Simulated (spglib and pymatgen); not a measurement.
**Yb(As₂Rh₃)₂: a form to analyse**

A powder of Yb(As2Rh3)2 is hexagonal.

Simulated powder pattern, Mo Kα, λ = 0.71073 Å (kinematic, ideal powder, no thermal factors, no anomalous dispersion; the 18 strongest lines at most, above 1 %, up to 2θ = 45°):

| 2θ (°) | I/Imax (%) |
|---|---|
| 15.51 | 30 |
| 16.81 | 100 |
| 17.12 | 33 |
| 19.44 | 9.9 |
| 20.24 | 29 |
| 21.51 | 25 |
| 22.24 | 14 |
| 22.48 | 32 |
| 25.81 | 9.8 |
| 27.62 | 17 |
| 28.21 | 7.5 |
| 30.43 | 9.3 |
| 31.31 | 23 |
| 31.83 | 7.7 |
| 34.00 | 7.0 |
| 34.49 | 11 |
| 35.12 | 11 |
| 39.46 | 7.9 |

Problem. Assign Miller indices and find the cell.

Solution. Centring P, a = b = 7.292 Å, c = 3.809 Å, α = β = 90.00°, γ = 120.00°. Lines: 15.51° (1 1 -2 1), 16.81° (2 0 -2 1), 17.12° (2 1 -3 0), 19.44° (3 0 -3 0), 20.24° (2 1 -3 1), 21.51° (0002), 22.24° (3 0 -3 1), 22.48° (2 2 -4 0)+(1 0 -1 2), 25.81° (3 1 -4 1), 27.62° (2 1 -3 2), 28.21° (4 0 -4 1), 30.43° (3 2 -5 1), 31.31° (2 2 -4 2), 31.83° (4 1 -5 1), 34.00° (3 3 -6 0)+(4 0 -4 2), 34.49° (5 0 -5 1), 35.12° (2 0 -2 3), 39.46° (5 0 -5 2)+(6 0 -6 0). The structure behind the pattern has space group P-6m2 (No. 187); the lines alone need not fix it.

The structure is the DFT-relaxed one (GGA, GGA+U or r2SCAN) of Materials Project entry mp-20082. By spglib and pymatgen, symprec 0.01 Å.
